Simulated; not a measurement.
# Screening in Cs2HgSe2 (Pbam)

How strongly does Cs2HgSe2 (Pbam) screen? Routes: perturbation theory, a sum over states and the RPA step of G0W0.

Method: linear response on PBE, plane waves, PAW.

### 1. Starting point

It takes space group Pbam (No. 55, orthorhombic). The conventional cell has a = 8.185 Å, b = 10.330 Å, c = 4.711 Å, α = 90.00°, β = 90.00°, γ = 90.00°. Nearest to Cs lie 6 Se at 3.66 to 3.72 Å and 1 Cs at 3.87 Å. Nearest to Hg lie 2 Se at 2.41 Å. Nearest to Se lie 1 Hg at 2.41 Å and 6 Cs at 3.66 to 3.72 Å. Farther neighbours and most contacts between anions are not listed.

The cell and positions come from the Crystallography Open Database and are kept as given unless a step says otherwise. Spin-orbit coupling is left out unless a step names it.

### 2. Response to a homogeneous field

The response to a uniform field gives ε∞, a yardstick for the screening that GW builds on its mesh.

This step: dielectric response by perturbation theory, PBE, plane waves, PAW; PAW set soft_1.

Input file input.yaml:

```yaml
crystal:
  lattice:
    - [8.1849, 0.0, 0.0]
    - [0.0, 10.3302, 0.0]
    - [0.0, 0.0, 4.7112]
  atoms:
    - { symbol: Cs, position: [0.39222, 0.83311, 0.5] }
    - { symbol: Cs, position: [0.60778, 0.16689, 0.5] }
    - { symbol: Cs, position: [0.89222, 0.66689, 0.5] }
    - { symbol: Cs, position: [0.10778, 0.33311, 0.5] }
    - { symbol: Hg, position: [0.5, 0.5, 0.0] }
    - { symbol: Hg, position: [0.0, 0.0, 0.0] }
    - { symbol: Se, position: [0.23025, 0.59445, 0.0] }
    - { symbol: Se, position: [0.76975, 0.40555, 0.0] }
    - { symbol: Se, position: [0.73025, 0.90555, 0.0] }
    - { symbol: Se, position: [0.26975, 0.09445, 0.0] }
kpoints:
  mp_grid: { grid: [4, 2, 4] }
hamiltonian:
  xc: pbe
  pseudopotentials: { kind: paw, paw: { folder: soft_1 } }
scf:
  occupations: { method: fixed }
dielectric: {}
```

The run is started by

```console
> dft run input.yaml --threads 2 --pin off --max-ram 92160MiB --backend cuda --events-out ev --progress --plain --runs-dir out --devices 1 --max-vram 13GiB
```

Numbers of over 12 decimals in the logs are rounded to 6 here.

Output:

```text
GPUs: using 1 of 1 available (devices: 1).
Engine: dft, x86_64-unknown-linux-gnu
Pseudopotentials: kind: paw
Pseudopotential: Cs, paw, valence charge 9, recommended cutoff 420 eV (normal), soft_1/Cs.paw
Pseudopotential: Hg, paw, valence charge 20, recommended cutoff 420 eV (normal), soft_1/Hg.paw
Pseudopotential: Se, paw, valence charge 16, recommended cutoff 420 eV (normal), soft_1/Se.paw
Functional definition: PBE
  parameter kappa = 0.804
  parameter beta = 0.066725
  exchange = pbe_x(kappa = kappa, mu = beta*pi^2/3)
  correlation = pbe_c(beta = beta)
device memory: the entry about to start is reckoned to put 3.8 GiB on a device that reports 44.3 GiB free (of which the cap on the GPU budget leaves the run 13.0 GiB)
GPU FFT provider: cuFFT
GPU libraries: cuBLAS 13.8.2, cuFFT 12.4.0, cuSOLVER 12.3.4
Crystal: 10 atoms, lattice volume = 398.340 Å³
Basis set: ecut = 420 eV, 7743 PW (Γ), exchange–correlation on 120×144×64 points (8 copies of the dense FFT grid, shifted against one another)
Bands: 84, of which v1, the nominal top of the filled ones, is band 70 counted from 1 (69 counted from 0)
Symmetry: 8 space group operations
k-points: 20 of 32 (irreducible under 1 space group operation, time reversal used)
Non-local potential: Cs, projectors of the file, l = 0: 3, l = 1: 2, l = 2: 2, l = 3: 2
Non-local potential: Hg, projectors of the file, l = 0: 3, l = 1: 2, l = 2: 2, l = 3: 1
Non-local potential: Se, projectors of the file, l = 0: 2, l = 1: 2, l = 2: 3, l = 3: 1
PAW form: soft (Blöchl's): semilocal exchange-correlation on the pseudo side does not see the compensation charge
PAW one-centre angular grid: Cs, 194 points (default); XC on 64 Gauss nodes
PAW one-centre angular grid: Hg, 590 points (default); XC on 64 Gauss nodes
PAW one-centre angular grid: Se, 590 points (default); XC on 64 Gauss nodes
Initial density: superposition of atomic densities (chi_scale 0.1, normalization cell, long waves kept (reshape's long-wave potential 0.00 eV rms))
Initial wavefunctions: pseudopotential atomic-orbital guess
GPU buffer pool allocated for 138240 grid points (all kernels)
GPU transforms: local potential and band sums: pruned to the plane-wave sphere, on 60×72×32
Functional: x = pbe(κ = 0.804, μ = 0.219515), c = pbe(β = 0.066725)
SCF iter   1: F=—  HF=-72205.745444 eV  |F-HF|=—  |Δ(HF+E_count)|=         —  Δρ=4.04e-2  dr2=1.64e1  ethr=3.10e-3  ⟨swp⟩=4.6  Hψ=5104  notcnv=0  defer=209
preconditioner: auto → Resta (q_TF=auto, 2.292 Å⁻¹)  ε∞=3.9  [insulator: Δε(μ)=1.864 eV  Ē_g=9.447 eV  n_scr=76 (ndim 8)  ℏωp=16.2 eV  f_vac=0.021  ε∞_Penn≈3.9]
SCF iter   2: F=—  HF=-72201.210445 eV  |F-HF|=—  |Δ(HF+E_count)|=    4.53e0  Δρ=1.74e-2  dr2=2.92e0  ethr=3.10e-3  ⟨swp⟩=3.2  Hψ=3111  notcnv=0  defer=214
SCF iter   3: F=—  HF=-72200.050095 eV  |F-HF|=—  |Δ(HF+E_count)|=    1.16e0  Δρ=5.82e-3  dr2=3.45e-1  ethr=2.09e-3  ⟨swp⟩=4.0  Hψ=3398  notcnv=0  defer=219
SCF iter   4: F=—  HF=-72199.932528 eV  |F-HF|=—  |Δ(HF+E_count)|=   1.18e-1  Δρ=2.07e-3  dr2=3.84e-2  ethr=2.46e-4  ⟨swp⟩=3.1  Hψ=3130  notcnv=0  defer=238
SCF iter   5: F=—  HF=-72199.932800 eV  |F-HF|=—  |Δ(HF+E_count)|=   2.71e-4  Δρ=9.14e-4  dr2=5.50e-3  ethr=2.74e-5  ⟨swp⟩=3.0  Hψ=3257  notcnv=0  defer=240
SCF iter   6: F=—  HF=-72199.934710 eV  |F-HF|=—  |Δ(HF+E_count)|=   1.91e-3  Δρ=3.61e-4  dr2=7.40e-4  ethr=3.93e-6  ⟨swp⟩=2.0  Hψ=2782  notcnv=0  defer=240
SCF iter   7: F=—  HF=-72199.935503 eV  |F-HF|=—  |Δ(HF+E_count)|=   7.92e-4  Δρ=9.72e-5  dr2=4.34e-5  ethr=5.28e-7  ⟨swp⟩=2.1  Hψ=2523  notcnv=0  defer=240
SCF iter   8: F=—  HF=-72199.935149 eV  |F-HF|=—  |Δ(HF+E_count)|=   3.54e-4  Δρ=2.16e-5  dr2=3.60e-6  ethr=3.10e-8  ⟨swp⟩=2.0  Hψ=2285  notcnv=0  defer=236
SCF iter   9: F=—  HF=-72199.936082 eV  |F-HF|=—  |Δ(HF+E_count)|=   9.33e-4  Δρ=8.42e-6  dr2=3.49e-7  ethr=2.57e-9  ⟨swp⟩=2.0  Hψ=2305  notcnv=0  defer=219
SCF iter  10: F=—  HF=-72199.936082 eV  |F-HF|=—  |Δ(HF+E_count)|=   3.09e-7  Δρ=1.37e-6  dr2=1.55e-8  ethr=2.49e-10  ⟨swp⟩=2.0  Hψ=2417  notcnv=0  defer=219
SCF iter  11: F=—  HF=-72199.936083 eV  |F-HF|=—  |Δ(HF+E_count)|=   1.58e-8  Δρ=5.53e-7  dr2=1.46e-9  ethr=1.11e-11  ⟨swp⟩=2.1  Hψ=2875  notcnv=0  defer=220
SCF iter  12: F=—  HF=-72199.936083 eV  |F-HF|=—  |Δ(HF+E_count)|=   1.99e-9  Δρ=1.43e-7  dr2=1.12e-10  ethr=1.04e-12  ⟨swp⟩=2.0  Hψ=2417  notcnv=0  defer=220
SCF iter  13: F=-72199.936083 eV  HF=-72199.936083 eV  |F-HF|=1.46e-11  |Δ(HF+E_count)|=  8.73e-11  Δρ=4.69e-8  dr2=1.32e-11  ethr=1.00e-12  ⟨swp⟩=14.7  Hψ=8574  notcnv=0
SCF 1 converged in 13 iterations: F = -72199.936083 eV  dr2 = 1.32e-11
  greatest PAW one-centre occupation: 1.000 electrons in one spin orbital (limit 2), on the Hg atom at site 5 (counted from 0), in its partial waves of l = 0
the response reads at least the filled bands of the reference SCF and the lowest empty band at each k-point, and that SCF's band table does not vouch for those bands. The notice of the band table in this run's record says why
device memory: the entry about to start is reckoned to put 0.1 GiB (of the 0.3 GiB reckoned in all, the device holds 0.2 GiB already) on a device that reports 47.1 GiB free (of which the cap on the GPU budget leaves the run 12.8 GiB)
device memory: the entry about to start is reckoned to put 3.8 GiB (of the 4.0 GiB reckoned in all, the device holds 0.2 GiB already) on a device that reports 47.0 GiB free (of which the cap on the GPU budget leaves the run 12.8 GiB)
DFPT response loops at Γ: preconditioner auto → Resta (q_TF=auto, 2.292 Å⁻¹)  ε∞=5.5 (no band partly filled); β = 1.00, the filter's whole step (`scf.mixing.beta` (0.50) is not read by the response loops at its default; to damp them type it under 1.00, their step now; it binds the ground state too); Broyden in place of MSR1
── the response to a field inside a basis, on 6×4×8 k-points: an SCF that follows is theirs, and a resumed run solves both again ──
device memory: the entry about to start is reckoned to put 1.1 GiB on a device that reports 38.5 GiB free (of which the cap on the GPU budget leaves the run 12.7 GiB)
GPU FFT provider: cuFFT
GPU libraries: cuBLAS 13.8.2, cuFFT 12.4.0, cuSOLVER 12.3.4
Bands: 71, of which v1, the nominal top of the filled ones, is band 70 counted from 1 (69 counted from 0)
k-points: 24 of 192
Initial density: handed on by an earlier stage of this run
Initial wavefunctions: pseudopotential atomic-orbital guess (no wavefunctions were taken with the density)
GPU buffer pool allocated for 138240 grid points (all kernels)
GPU transforms: band sums: pruned to the plane-wave sphere, on 60×72×32
Eigensolver: Dense (24 Hₖ)
SCF iter   1: F=—  HF=-72199.747798 eV  |F-HF|=—  |Δ(HF+E_count)|=         —  Δρ=4.41e-4  dr2=2.26e-4  ethr=1.00e-1
preconditioner: auto → Resta (q_TF=auto, 2.292 Å⁻¹)  ε∞=4.8  [insulator: Δε(μ)=2.140 eV  Ē_g=8.294 eV  n_scr=76 (ndim 8)  ℏωp=16.2 eV  f_vac=0.107  ε∞_Penn≈4.8]
SCF iter   2: F=—  HF=-72199.747843 eV  |F-HF|=—  |Δ(HF+E_count)|=   4.46e-5  Δρ=2.18e-4  dr2=6.11e-5  ethr=1.61e-7
SCF iter   3: F=—  HF=-72199.747874 eV  |F-HF|=—  |Δ(HF+E_count)|=   3.13e-5  Δρ=4.19e-5  dr2=3.73e-6  ethr=4.36e-8
SCF iter   4: F=—  HF=-72199.747875 eV  |F-HF|=—  |Δ(HF+E_count)|=   9.27e-7  Δρ=7.12e-6  dr2=2.89e-7  ethr=2.66e-9
SCF iter   5: F=-72199.747875 eV  HF=-72199.747875 eV  |F-HF|=1.56e-8  |Δ(HF+E_count)|=   1.14e-7  Δρ=1.83e-6  dr2=3.25e-8  ethr=2.06e-10
SCF 1 converged in 5 iterations: F = -72199.747875 eV  dr2 = 3.25e-8
device memory: the entry about to start is reckoned to put 0.1 GiB (of the 0.4 GiB reckoned in all, the device holds 0.3 GiB already) on a device that reports 43.5 GiB free (of which the cap on the GPU budget leaves the run 12.4 GiB)
device memory: the entry about to start is reckoned to put 5.1 GiB (of the 5.2 GiB reckoned in all, the device holds 0.1 GiB already) on a device that reports 51.3 GiB free (of which the cap on the GPU budget leaves the run 12.3 GiB)
DFPT response loops at Γ: preconditioner auto → Resta (q_TF=auto, 2.292 Å⁻¹)  ε∞=5.3 (no band partly filled); β = 1.00, the filter's whole step (`scf.mixing.beta` (0.50) is not read by the response loops at its default; to damp them type it under 1.00, their step now; it binds the ground state too); Broyden in place of MSR1
SCF converged after 13 iterations
Free energy (F): -72199.936083 eV
Harris-Foulkes:  -72199.936083 eV  (|F-HF|=1.46e-11)
Internal energy: -72199.936083 eV  (E = F + TS)
E sigma→0 (E₀):  -72199.936083 eV
Fermi energy:    5.173865 eV
--- Per-component energies (eV) ---
  E_band       = -2932.026388
  E_kinetic    = 2174.531022
  E_local      = -22303.559046  (includes V_loc(G=0)·N_el)
  E_nonlocal   = -1162.173245
  E_hartree    = 10734.219915
  E_xc         = -1484.030780
  E_vxc        = -1417.142754  (∫ρ·V_xc dr)
  E_paw        = -48675.764004  (= ΣΔE_a)
  E_vpaw       = -1692.121295  (= ΣTr[D̂ρ^β])
  E_aug_tail   = -0.000543  (compensation charges beyond the density's cutoff)
  E_ewald      = -11483.159401
  E_smearing   = -0.000000  (= −TS)
  E_closure    = 0.000000  (closes the sum)
  Σ components = -72199.936083   (vs F -72199.936083, Δ=0.00e0)
--- Band table (eV; the first three rows and the last of 20) ---
  k-point 0: bands = [... 66 lower, 4.8322, 4.9866, 5.1118, 5.1468, 7.1771, 8.0338, 8.2947, 8.8751, ... 10 higher]
  k-point 1: bands = [... 66 lower, 4.6060, 4.7050, 4.8471, 4.8551, 7.5857, 8.0474, 8.1582, 8.8897, ... 10 higher]
  k-point 2: bands = [... 66 lower, 4.4700, 4.5933, 4.6317, 4.8672, 7.9748, 8.0084, 8.0296, 8.1735, ... 10 higher]
  k-point 19: bands = [... 66 lower, 4.4965, 4.4965, 5.0733, 5.0733, 7.5731, 7.5731, 8.3472, 8.3472, ... 10 higher]
--- Dielectric response (ions clamped): 3 representative field directions + reference, inside a basis on a mesh of 192 k-points (Σ response iterations 18) ---
  ε∞ (high-frequency dielectric tensor):
        5.009988     0.000000     0.000000
        0.000000     3.904463     0.000000
        0.000000     0.000000     3.565276
  Born effective charges Z* (e; rows j = field, columns β = displacement):
    site 0:
         1.18561   -0.17411    0.00000
         0.21430    1.30042    0.00000
         0.00000    0.00000    1.35056
    site 1:
         1.18561   -0.17411    0.00000
         0.21430    1.30042    0.00000
         0.00000    0.00000    1.35056
    site 2:
         1.18561    0.17411    0.00000
        -0.21430    1.30042    0.00000
         0.00000    0.00000    1.35056
    site 3:
         1.18561    0.17411    0.00000
        -0.21430    1.30042    0.00000
         0.00000    0.00000    1.35056
    site 4:
         2.00227   -0.92859    0.00000
        -0.92931    0.39347    0.00000
         0.00000    0.00000   -0.15832
    site 5:
         2.00227    0.92859    0.00000
         0.92931    0.39347    0.00000
         0.00000    0.00000   -0.15832
    site 6:
        -2.18674    0.31412    0.00000
         0.43374   -1.49716    0.00000
         0.00000    0.00000   -1.27140
    site 7:
        -2.18674    0.31412    0.00000
         0.43374   -1.49716    0.00000
         0.00000    0.00000   -1.27140
    site 8:
        -2.18674   -0.31412    0.00000
        -0.43374   -1.49716    0.00000
         0.00000    0.00000   -1.27140
    site 9:
        -2.18674   -0.31412    0.00000
        -0.43374   -1.49716    0.00000
         0.00000    0.00000   -1.27140
  Z* charge neutrality: 2.768e-3 e pre-enforcement
  solved inside a basis spanned on kpoints, on 6×4×8 k-points, taken by the longest dipole's decay: ε∞ is read to err by 2.4e-2, Z* by 1.2e-1 e (field_mesh: kpoints solves on kpoints); Z* is corrected for what the basis lacks
```

It took 83 s on 1 × NVIDIA H100 80GB HBM3 (shared by 6 runs) with 2 threads of AMD EPYC 7R13 (Zen 3), shared host; peak memory 4 GiB; 1.7 min of CPU time.

The column dr2 measures how far the density is from self-consistency, as an energy; F and HF (Harris–Foulkes) agree once it is small.

This step gave:

* stated error of ε∞: 0.024

One over ε∞ averages 0.25, near the quarter of exact exchange in PBE0.

High-frequency dielectric tensor:

```
5.01 0.00 0.00
0.00 3.90 0.00
0.00 0.00 3.57
```

Born effective charge (e), principal values of the symmetric part by kind of site:

```tsv
atom	atoms with these values	low	middle	high	mean
Cs1	4	1.18	1.30	1.35	1.28
Hg5	2	-0.16	-0.03	2.43	0.75
Se7	4	-2.35	-1.33	-1.27	-1.65
```

In full for Cs1:

```
 1.19 -0.17  0.00
 0.21  1.30  0.00
 0.00  0.00  1.35
```

### 3. Independent-particle spectrum

The independent-particle spectrum shows where the oscillator strength lies, before excitons and local fields.

This step: independent-particle optics on PBE, plane waves, PAW; PAW set soft_1.

input.yaml, as its differences from that of step 2:

```diff
@@ -17,3 +17,3 @@
 kpoints:
-  mp_grid: { grid: [4, 2, 4] }
+  mp_grid: { grid: [4, 2, 6] }
 hamiltonian:
@@ -23,2 +23,4 @@
   occupations: { method: fixed }
-dielectric: {}
+  n_extra_bands: 273
+output:
+  optics: { e_range: [0, 25], de: 0.1, sigma: 0.2 }
```

Output:

```text
[...]
GPUs: using 1 of 1 available (devices: 1).
[...]
GPU FFT provider: cuFFT
GPU libraries: cuBLAS 13.8.2, cuFFT 12.4.0, cuSOLVER 12.3.4
Crystal: 10 atoms, lattice volume = 398.340 Å³
Basis set: ecut = 420 eV, 7743 PW (Γ)
Bands: 343, of which v1, the nominal top of the filled ones, is band 70 counted from 1 (69 counted from 0)
Symmetry: 8 space group operations
[...]
k-points: 24 of 48
[...]
GPU buffer pool allocated for 138240 grid points (all kernels)
[...]
SCF iter   1: F=—  HF=-72205.755542 eV  |F-HF|=—  |Δ(HF+E_count)|=         —  Δρ=4.05e-2  dr2=1.65e1  ethr=3.10e-3  ⟨swp⟩=4.5  Hψ=28308  notcnv=0  defer=6398
[...]
SCF iter  13: F=-72199.937649 eV  HF=-72199.937649 eV  |F-HF|=4.37e-11  |Δ(HF+E_count)|=  1.46e-11  Δρ=2.30e-8  dr2=3.80e-12  ethr=1.00e-12  ⟨swp⟩=15.8  Hψ=79681  notcnv=0
SCF 1 converged in 13 iterations: F = -72199.937649 eV  dr2 = 3.80e-12
[...]
Optics k sum: 0 of 24 k-points
Optics k sum: 2 of 24 k-points
[...]
Optics k sum: 24 of 24 k-points
[...]
SCF converged after 13 iterations
Free energy (F): -72199.937649 eV
[...]
Internal energy: -72199.937649 eV  (E = F + TS)
E sigma→0 (E₀):  -72199.937649 eV
Fermi energy:    5.173347 eV
[...]
--- Band table (eV; the first three rows and the last of 24) ---
  k-point 0: bands = [... 66 lower, 4.8316, 4.9861, 5.1113, 5.1463, 7.1768, 8.0337, 8.2944, 8.8750, ... 269 higher]
  k-point 1: bands = [... 66 lower, 4.6738, 4.8390, 4.9758, 4.9879, 7.4041, 8.1162, 8.1420, 8.9623, ... 269 higher]
  k-point 2: bands = [... 66 lower, 4.5816, 4.7172, 4.7230, 4.7415, 7.7447, 8.0003, 8.1735, 8.5017, ... 269 higher]
  k-point 23: bands = [... 66 lower, 4.4960, 4.4960, 5.0729, 5.0729, 7.5730, 7.5730, 8.3468, 8.3468, ... 269 higher]
```

Elapsed: 3.1 min, on 1 × NVIDIA H100 80GB HBM3 (shared by 6 runs) with 2 threads; peak memory 7 GiB; 3.3 min of CPU time.

This step gave:

| Quantity | Value |
| --- | --- |
| ε∞ without local fields (xx, yy, zz) | 6.397, 4.556, 4.024 |
| electrons in the f-sum (xx, yy, zz) | 92.51, 92.37, 92.36 |
| bands in the explicit sum (the static value is completed to all bands) | 343 |

The sum gives ε∞ = 6.40, 4.56 and 4.02 without local fields.

(Continued in part 2 of 2.)

[Paths, hosts, dates, memory and timing lines, banners, echoed tables and standing remarks are left out of the program output.]

[Logs are printed without paths, hosts, clocks, repeated set-up lines and the standing remarks that a program may print on its own settings, such as how far it seeks lower states.]

[Runs of the session that timed out or met a known fault of the program may be left out.]

[Cells called generated may have been cut or substituted from an entry of the Crystallography Open Database or the Materials Project.]

[Hosts, paths, dates, database ids (printed as entryN), source tags and the programs' standing remarks are cut or masked in the printed files.]
